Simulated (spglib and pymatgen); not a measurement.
```cif
data_Cl24Li4Rb8Sm4
_chemical_formula_sum 'Rb8 Li4 Sm4 Cl24'
_space_group_name_H-M_alt 'Fm-3m'
_space_group_IT_number 225
_space_group_name_Hall '-F 4 2 3'
_cell_length_a 10.58669
_cell_length_b 10.58669
_cell_length_c 10.58669
_cell_angle_alpha 90.000
_cell_angle_beta 90.000
_cell_angle_gamma 90.000
loop_
_atom_site_label
_atom_site_type_symbol
_atom_site_symmetry_multiplicity
_atom_site_Wyckoff_symbol
_atom_site_fract_x
_atom_site_fract_y
_atom_site_fract_z
_atom_site_occupancy
Rb1 Rb 8 c 0.25000 0.25000 0.25000 1
Li1 Li 4 b 0.50000 0.50000 0.50000 1
Sm1 Sm 4 a 0.00000 0.00000 0.00000 1
Cl1 Cl 24 e 0.00000 0.00000 0.25441 1
```

Q: How many optical modes are there at Γ, of which symmetry, and which show in IR and Raman spectra?

A: Point group m-3m, 10 atoms in the primitive cell, 30 modes. Γ = A1g + Eg + T1g + 2T2g + 5T1u + T2u. Acoustic: T1u. IR active: 4T1u. Raman active: A1g + Eg + 2T2g. Silent: T1g + T2u. (Labels as in phonopy's character tables, standard setting.)

Coordinates from mp-1113973 of the Materials Project (computed, not measured). Worked out with spglib and pymatgen to 0.01 Å.
